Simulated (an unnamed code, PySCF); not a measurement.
Gas-phase reaction (SMILES): FC(F)F + 3 [H][H] (H2) -> C (CH4) + 3 F (HF); energy of full hydrogenation.

Geometries: B3LYP-D3(BJ)/def2-TZVP minima from the unnamed code. Valence correlation only, unless marked. No spin-orbit coupling. No relativistic terms. CBS(X,Y): correlation extrapolated as X^-3; Hartree-Fock from the larger set. Thermal terms are rigid-rotor harmonic-oscillator values from B3LYP-D3(BJ) frequencies (PySCF) at 298.15 K and 1 atm. 1 Eh = 627.5095 kcal/mol.

| species | E, CCSD(T)/CBS(cc-pVTZ,cc-pVQZ) (unnamed code) (Eh) | E, B3LYP-D3(BJ)/def2-TZVPD (unnamed code + dftd3) (Eh) | H - E (Eh) | G - E (Eh) |
|---|---|---|---|---|
| FC(F)F | -338.01857 | -338.39855 | 0.02949 | -0.00002 |
| [H][H] (H2) | -1.17450 | -1.17983 | 0.01336 | -0.00144 |
| C (CH4) | -40.45816 | -40.53958 | 0.04840 | 0.02728 |
| F (HF) | -100.39146 | -100.49389 | 0.01259 | -0.00713 |

**Question.** Work out ΔE and ΔH, ΔG, ΔS and the equilibrium constant at 298.15 K at the first level, then ΔH at the second.

**Answer.** 
1. ΔE = [(-40.45816) + 3×(-100.39146)] - [(-338.01857) + 3×(-1.17450)] = -0.09047 Eh = -56.8 kcal/mol at CCSD(T)/CBS(cc-pVTZ,cc-pVQZ).
2. The terms H - E add up to 0.01660 Eh, so ΔH = (-0.09047 + (0.01660))×627.5095 = -46.4 kcal/mol.
3. The terms G - E add up to 0.01023 Eh, so ΔG = -50.4 kcal/mol, and ΔS = (0.01660 - (0.01023))×627509.5/298.15 = 13.4 cal/(mol K).
4. log10 K = -ΔG/(RT ln 10) = 36.9, with RT ln 10 = 1.3642 kcal/mol.
5. At B3LYP-D3(BJ)/def2-TZVPD the same steps give ΔE = -52.2 and ΔH = -41.8 kcal/mol, a shift of +4.6 from the first level.
6. Tabulated enthalpies of formation (FC(F)F -166.3 kcal/mol, ATcT 1.112; [H][H] (H2) 0.0 kcal/mol, zero by definition; C (CH4) -17.8 kcal/mol, ATcT 1.112; F (HF) -65.2 kcal/mol, ATcT 1.112) give ΔH = -47.1, so the errors are +0.7 and +5.3 kcal/mol; the tables hold anharmonic motion, scalar relativity, which both levels lack, and core correlation, which the frozen-core level lacks.
